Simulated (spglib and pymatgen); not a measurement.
Space group C2/m (No. 12); a = 13.205 Å, b = 3.588 Å, c = 6.144 Å, α = 90.00°, β = 117.39°, γ = 90.00°

| atom | site | symmetry | x | y | z |
|---|---|---|---|---|---|
| Ti | 4i | m | 0.2522 | 0.0000 | 0.2647 |
| Co | 2a | 2/m | 0.0000 | 0.0000 | 0.0000 |
| Se | 4i | m | 0.1139 | 0.0000 | 0.4495 |
| Se | 4i | m | 0.3806 | 0.0000 | 0.0453 |

Problem. List all atoms of the conventional cell.

Solution. 14 atoms, in fractional coordinates:

```
atom       x       y       z
----  ------  ------  ------
Ti    0.2478  0.5000  0.7353
Ti    0.2522  0.0000  0.2647
Ti    0.7478  0.0000  0.7353
Ti    0.7522  0.5000  0.2647
Co    0.0000  0.0000  0.0000
Co    0.5000  0.5000  0.0000
Se    0.1139  0.0000  0.4495
Se    0.3861  0.5000  0.5505
Se    0.6139  0.5000  0.4495
Se    0.8861  0.0000  0.5505
Se    0.1194  0.5000  0.9547
Se    0.3806  0.0000  0.0453
Se    0.6194  0.0000  0.9547
Se    0.8806  0.5000  0.0453
```

Coordinates from mp-1025347 of the Materials Project (computed, not measured). Analysis: spglib and pymatgen, 0.01 Å.
